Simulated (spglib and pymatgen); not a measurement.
Simulated powder pattern, Co Kα, λ = 1.79026 Å (kinematic, ideal powder, no thermal factors, no anomalous dispersion; the 14 strongest lines at most, above 1 %, up to 2θ = 90°):

| 2θ (°) | I/Imax (%) |
|---|---|
| 25.37 | 21 |
| 28.48 | 30 |
| 33.01 | 33 |
| 38.50 | 87 |
| 42.08 | 100 |
| 44.14 | 30 |
| 50.44 | 16 |
| 51.60 | 17 |
| 52.09 | 22 |
| 61.61 | 21 |
| 67.72 | 32 |
| 70.61 | 15 |
| 82.12 | 17 |
| 84.84 | 18 |

Problem. Which structure gives this pattern?
(A) PrCuPb, P6₃/mmc (No. 194), a = b = 4.6193 Å, c = 8.0725 Å, α = β = 90.00°, γ = 120.00°
(B) PrAlCu, P-62m (No. 189), a = b = 7.2774 Å, c = 4.0771 Å, α = β = 90.00°, γ = 120.00°
(C) Pr3AlN, Pm-3m (No. 221), a = b = c = 5.0424 Å, α = β = γ = 90.00°
(D) Pr(AlZn)2, I4/mmm (No. 139), a = b = 4.2019 Å, c = 10.8904 Å, α = β = γ = 90.00°

Solution. B, PrAlCu, P-62m (No. 189), a = b = 7.2774 Å, c = 4.0771 Å, α = β = 90.00°, γ = 120.00°

Other candidates: PrCuPb, DFT-relaxed, Materials Project mp-1018900; Pr(AlZn)2, DFT-relaxed, Materials Project mp-11846; Pr3AlN, DFT-relaxed, Materials Project mp-1094072.

Coordinates from mp-1078692 of the Materials Project (computed, not measured). By spglib and pymatgen, symprec 0.01 Å.
